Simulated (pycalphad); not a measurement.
# Phase fractions of Al-11.58Mg-13.21Fe-7.494Cu (wt.%)

All values are pycalphad results on the COST 507 light-alloy database (1999) (1 atm), not direct measurements. The data set is of 1999 and partly superseded. Not assessed as a whole: an extrapolation from subsystems, which can miss ternary compounds. Amounts are mole fractions of atoms. Diffusion is slow at the low end, where real alloys seldom reach equilibrium.

| T (K) | liquid | AL13FE4 | fcc | SPHASE | TAU |
|---|---|---|---|---|---|
| 1350 | 1.000 | - | - | - | - |
| 1300 | 0.843 | 0.157 | - | - | - |
| 1250 | 0.775 | 0.225 | - | - | - |
| 1200 | 0.743 | 0.257 | - | - | - |
| 1150 | 0.726 | 0.274 | - | - | - |
| 1100 | 0.716 | 0.284 | - | - | - |
| 1050 | 0.710 | 0.290 | - | - | - |
| 1000 | 0.706 | 0.294 | - | - | - |
| 950 | 0.704 | 0.296 | - | - | - |
| 900 | [?] | [?] | - | - | - |
| 850 | 0.702 | 0.298 | - | - | - |
| 800 | 0.701 | 0.299 | - | - | - |
| 750 | 0.389 | 0.300 | 0.266 | 0.045 | - |
| 700 | - | 0.300 | 0.407 | 0.054 | 0.239 |
| 650 | - | 0.300 | [?] | [?] | [?] |
| 600 | - | 0.301 | 0.366 | 0.026 | 0.307 |
| 550 | - | 0.301 | 0.356 | 0.013 | 0.330 |
| 500 | - | 0.301 | 0.351 | trace | 0.348 |
| 450 | - | 0.301 | 0.346 | - | 0.353 |
| 400 | - | 0.301 | 0.342 | - | 0.357 |
| 350 | - | 0.301 | 0.340 | - | 0.359 |

Task: Complete the blanks.

Result: 
- 900, liquid: 0.703
- 900, AL13FE4: 0.297
- 650, fcc: 0.382
- 650, SPHASE: 0.040
- 650, TAU: 0.277

Database names, with the compositions (at.%) that they take in these runs: AL13FE4: Al 76 Fe 24; SPHASE: Al 50 Mg 25 Cu 25; TAU: Al 51 Mg 39 Cu 8-10.
